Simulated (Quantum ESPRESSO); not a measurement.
**Electric field gradients in Rb2ScInF6**

```xyz
10
Lattice="0.0000 4.6654 4.6654 4.6654 0.0000 4.6654 4.6654 4.6654 0.0000" Properties=species:S:1:pos:R:3 pbc="T T T"
Rb     6.9981     6.9981     6.9981
Rb     2.3327     2.3327     2.3327
Sc     0.0000     0.0000     0.0000
In     4.6654     4.6654     4.6654
F      2.0391     4.6654     4.6654
F      7.2917     4.6654     4.6654
F      4.6654     2.0391     4.6654
F      4.6654     7.2917     4.6654
F      4.6654     4.6654     2.0391
F      4.6654     4.6654     7.2917
```
Geometry: a computed entry of the Materials Project; it was not checked against measured cells. It is Rb2ScInF6 in Fm-3m; whether this form has been observed was not checked. Stability against distortions was not tested. The run has no spin polarisation.

Convention: |Vzz| is the largest principal value, η_Q = (Vxx − Vyy)/Vzz, |C_Q| = |eQVzz/h|. Cores are frozen. Against all-electron runs on small test molecules, this scheme's |Vzz| missed by −6 to +4 % (−29 % in KF) on F.

Quadrupole moments taken as inputs (sizes, barn, from the tables of PySCF and pymatgen): ⁸⁵Rb 0.276, ⁴⁵Sc 0.22, ¹¹⁵In 0.77.

Question: What do the calculations give at each independent site (field gradients by a PBE PAW density (pw.x of a modified build of Quantum ESPRESSO, JTH datasets) with the all-electron reconstruction of Petrilli and co-workers, 22.5 Ha, k-mesh 4×4×4 through Γ)?

Answer: 
| site | site symmetry | Vzz (10²¹ V/m²) | η_Q | ∣C_Q∣ (MHz) |
|---|---|---|---|---|
| Rb (atoms 1, 2) | -43m | 0 | – | 0 (⁸⁵Rb) |
| Sc (atom 3) | m-3m | 0 | – | 0 (⁴⁵Sc) |
| In (atom 4) | m-3m | 0 | – | 0 (¹¹⁵In) |
| F (atoms 5, 6, 7, 8, 9, 10) | 4mm | 2.86 | 0.00 | – |
